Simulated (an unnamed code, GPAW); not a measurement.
An unnamed-code input for a self-consistent single point of Li2Cu3Ge (P1, 6 atoms in the cell) (DFT, LDA (PW92), plane waves, PAW files made with PBE):

Input for the unnamed code:
```yaml
crystal:
  lattice:
    - [2.43405500, 1.40530200, 3.87020600]
    - [-2.43405500, 1.40530200, 3.87020600]
    - [0.00000000, -2.81060500, 3.87020600]
  atoms:
    - { symbol: Li, position: [0.63395600, 0.62056200, 0.63280900] }
    - { symbol: Li, position: [0.37594200, 0.36831600, 0.37587700] }
    - { symbol: Cu, position: [-0.00512900, 0.50369200, 0.00759900] }
    - { symbol: Cu, position: [-0.01446200, 0.01701600, 0.49360500] }
    - { symbol: Cu, position: [0.52191900, -0.01105400, -0.01050400] }
    - { symbol: Ge, position: [-0.01222600, 0.00146700, 0.00061300] }
basis:
  ecutwfc: 30.9 Ry
kpoints:
  mp_grid: { grid: [4, 4, 4] }
hamiltonian:
  xc: lda
  pseudopotentials: { paw: { folder: ./paw }, kind: paw }
scf:
  occupations: { method: gaussian, width: 0.0073 Ry }
output:
  forces: true
  eigenvalues: true
  stress: true
```

**Question.** Give the GPAW input for the same structure, mesh, smearing and functional.

**Answer.** This is the input that was run; spellings and numerical settings could be chosen otherwise.

```python
from ase import Atoms
from ase.units import GPa
from gpaw import GPAW

atoms = Atoms(['Li', 'Li', 'Cu', 'Cu', 'Cu', 'Ge'],
              cell=[[2.434055, 1.405302, 3.870206],
                    [-2.434055, 1.405302, 3.870206],
                    [0.000000, -2.810605, 3.870206]],
              scaled_positions=[[0.633956, 0.620562, 0.632809],
                                [0.375942, 0.368316, 0.375877],
                                [-0.005129, 0.503692, 0.007599],
                                [-0.014462, 0.017016, 0.493605],
                                [0.521919, -0.011054, -0.010504],
                                [-0.012226, 0.001467, 0.000613]],
              pbc=True)

calc = GPAW(mode={'name': 'pw', 'ecut': 800},
            xc='LDA',
            kpts={'size': (4, 4, 4), 'gamma': True},
            occupations={'name': 'methfessel-paxton', 'width': 0.1, 'order': 0},
            nbands=-12,
            convergence={'density': 1e-05},
            symmetry={'symmorphic': False, 'tolerance': 0.0005},
            maxiter=150)

atoms.calc = calc

energy = atoms.get_potential_energy()
print('Energy (eV):', round(energy, 6))
forces = atoms.get_forces()
print('Forces (eV/Ang):')
print(forces.round(5))
stress = atoms.get_stress()
print('Stress (GPa, Voigt):', (stress / GPa).round(4))
```

Basis settings and potentials, where a program has them, do not carry over. This input uses DFT LDA (Perdew-Wang 92), plane waves, GPAW PAW datasets LDA (gpaw-data 1.0.1). LDA parametrisations can differ slightly between programs. The width in Ry is rounded to four decimals.

The starting cell comes from a database of computed structures (which also holds hypothetical and non-ambient phases and stackings), without a prior relaxation at this level. Its atoms were displaced at random from the sites of space group no. 166. For this run, on top of that: lattice scaled by 0.98.
